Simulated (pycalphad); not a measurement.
All values are pycalphad results on the COST 507 light-alloy database (1999) (1 atm), not direct measurements. The database dates from 1999; later assessments differ in places, in temperatures and in the compounds included. The system is extrapolated from its subsystems; higher-order compounds may be missing. Amounts are mole fractions of atoms. Diffusion is slow at the low end, where real alloys seldom reach equilibrium.

Give the equilibrium state of Al-0.421Cu-0.2415Mg-0.9951Cr (wt.%) at 217 °C.

fcc, fraction 0.957, with 0.15 Cu, 0.22 Mg, <0.01 Cr wt.%; AL13CR2, fraction 0.039, with no Cu, no Mg, 22.9 Cr wt.%; ALCU_THETA, fraction 0.003, with 54.0 Cu, no Mg, no Cr wt.%; SPHASE, fraction 0.001, with 44.8 Cu, 17.1 Mg, no Cr wt.%.

Give the equilibrium state of Al-0.421Cu-0.2415Mg-0.9951Cr (wt.%) at 697 °C.

liquid, fraction 0.981, with 0.43 Cu, 0.25 Mg, 0.53 Cr wt.%; AL13CR2, fraction 0.019, with no Cu, no Mg, 22.9 Cr wt.%.

Database names, with the compositions (at.%) that they take in these runs: AL13CR2: Al 87 Cr 13; ALCU_THETA: Al 67 Cu 33; SPHASE: Al 50 Cu 25 Mg 25. An entry "none" or "no" means that the model of the phase leaves that element out.
